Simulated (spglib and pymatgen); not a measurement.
Space group P2₁/c (No. 14); a = 4.2603 Å, b = 11.7147 Å, c = 7.2583 Å, α = γ = 90.00°, β = 91.08°

```json
[
 {"atom": "B", "site": "4e", "symmetry": "1", "x": "0.8021", "y": "0.4071", "z": "0.1307"},
 {"atom": "B", "site": "4e", "symmetry": "1", "x": "0.3200", "y": "0.3379", "z": "0.2933"},
 {"atom": "B", "site": "4e", "symmetry": "1", "x": "0.3107", "y": "0.1248", "z": "0.4330"},
 {"atom": "Bi", "site": "4e", "symmetry": "1", "x": "0.8352", "y": "0.1147", "z": "0.1298"},
 {"atom": "O", "site": "4e", "symmetry": "1", "x": "0.6579", "y": "0.3405", "z": "0.2732"},
 {"atom": "O", "site": "4e", "symmetry": "1", "x": "0.3549", "y": "0.6157", "z": "0.0429"},
 {"atom": "O", "site": "4e", "symmetry": "1", "x": "0.2318", "y": "0.4198", "z": "0.4391"},
 {"atom": "O", "site": "4e", "symmetry": "1", "x": "0.2120", "y": "0.2216", "z": "0.3220"},
 {"atom": "O", "site": "4e", "symmetry": "1", "x": "0.1929", "y": "0.0289", "z": "0.3200"},
 {"atom": "O", "site": "4e", "symmetry": "1", "x": "0.1495", "y": "0.3735", "z": "0.1161"}
]
```

### Question
List the spots of the zero-order Laue zone for the beam along [101].

### Answer
one of each Friedel pair, out to 0.58 1/Å (kinematic intensities, thin crystal, no double diffraction; above 0.5 % of the strongest):

```tsv
hkl	g (1/Å)	d (Å)	I (%)
020	0.171	5.857	1.5
1 2 -1	0.319	3.131	30
1 -2 -1	0.319	3.131	30
040	0.341	2.929	100
1 3 -1	0.372	2.687	1.5
1 -3 -1	0.372	2.687	1.5
1 4 -1	0.435	2.297	0.8
1 -4 -1	0.435	2.297	0.8
1 5 -1	0.505	1.980	2.7
1 -5 -1	0.505	1.980	2.7
060	0.512	1.952	3.7
2 0 -2	0.540	1.852	13
2 2 -2	0.566	1.766	2.1
2 -2 -2	0.566	1.766	2.1
1 6 -1	0.579	1.727	6.7
1 -6 -1	0.579	1.727	6.7
```

Coordinates from mp-557351 of the Materials Project (computed, not measured). Analysis: spglib and pymatgen, 0.01 Å.
